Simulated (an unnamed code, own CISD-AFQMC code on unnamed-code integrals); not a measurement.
C2H2, SMILES `[C]=C` (charge 0, multiplicity 1).

Z-matrix (Å, degrees):
```
C
C 1 1.2908
H 1 1.0873 2 120.57
H 1 1.0875 3 119.08 2 -180.00
```
Charge 0, spin multiplicity 1.

Frozen-core correlation energies in cc-pVDZ at a geometry from B3LYP-D3(BJ)/def2-TZVP, on an HF energy of -76.77333 Ha (<S^2> = 0.00, restricted and unstable towards unrestricted orbitals). Wave-function levels are from the unnamed code, the walk from an own CISD-AFQMC code on the unnamed code integrals (time step 0.005/Ha, trial state from CCSD amplitudes, largest double 0.12).

```json
[
 {"level": "MP2", "correlation energy (mHa)": "-229.3"},
 {"level": "CCSD", "correlation energy (mHa)": "-260.5"},
 {"level": "CCSD(T)", "correlation energy (mHa)": "-269.9"},
 {"level": "CCSDTQ", "correlation energy (mHa)": "-271.4"}
]
```

### Question
What correlation energy does phaseless AFQMC give, and where does it lie among these levels?

### Answer
-271.1 ± 0.4 mHa (one standard error). AFQMC minus each level: MP2 -41.8 mHa, CCSD -10.6 mHa, CCSD(T) -1.2 mHa, CCSDTQ +0.3 mHa.
